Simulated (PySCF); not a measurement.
Gas-phase reaction: 2 CH3OCH3 + C2H4 → O2 + 2 C3H8

Energies from PySCF (xtb for GFN2), thermal terms from the rigid-rotor harmonic-oscillator model, ideal gas at 1 bar. Table values come from the NASA 1993 polynomials. † marks an energy on the PBE0/def2-TZVP geometry and frequencies; other levels use their own. 6-31G* has spherical d functions here. Open shells (unrestricted): O2 (multiplicity 3); the rest are closed-shell singlets. GFN2 has no spin-polarisation term. B3LYP is the form with VWN-RPA correlation. The harmonic model lacks anharmonicity and excited electronic states, which grow with temperature; levels with a mode under 35 cm⁻¹ are left out. Internal rotation in CH3OCH3, C3H8 is treated as a harmonic vibration of one conformer, which makes the entropy rough.

ΔH° and ΔS° at 298 K: table 106 kJ, -8 J/K; B3LYP/6-31G* 78 kJ, -5 J/K; BLYP/def2-TZVP† 95 kJ, -6 J/K; GFN2-xTB 385 kJ, -6 J/K; PBE/def2-SVP 57 kJ, -4 J/K; LDA/def2-TZVP† 99 kJ, -6 J/K.

Q: With the heat capacities included, give log10 K at 600, 800, 1400, 1600, 1800 K for each.

A: 
```csv
T (K),table,B3LYP/6-31G*,BLYP/def2-TZVP†,GFN2-xTB,PBE/def2-SVP,LDA/def2-TZVP†
600,-9.6,-7.0,-8.6,-33.8,-5.1,-8.9
800,-7.3,-5.3,-6.4,-25.5,-3.8,-6.7
1400,-4.1,-3.0,-3.7,-14.7,-2.2,-3.8
1600,-3.6,-2.6,-3.2,-12.9,-1.9,-3.3
1800,-3.2,-2.3,-2.8,-11.5,-1.6,-2.9
```
Ten kJ in ΔG° is worth 0.87 decades in K at 600 K and 0.29 at 1800 K. Holding ΔH° and ΔS° at their 298 K values would give -3.5 (table), -2.5 (B3LYP/6-31G*), -3.1 (BLYP/def2-TZVP†) at 1800 K.
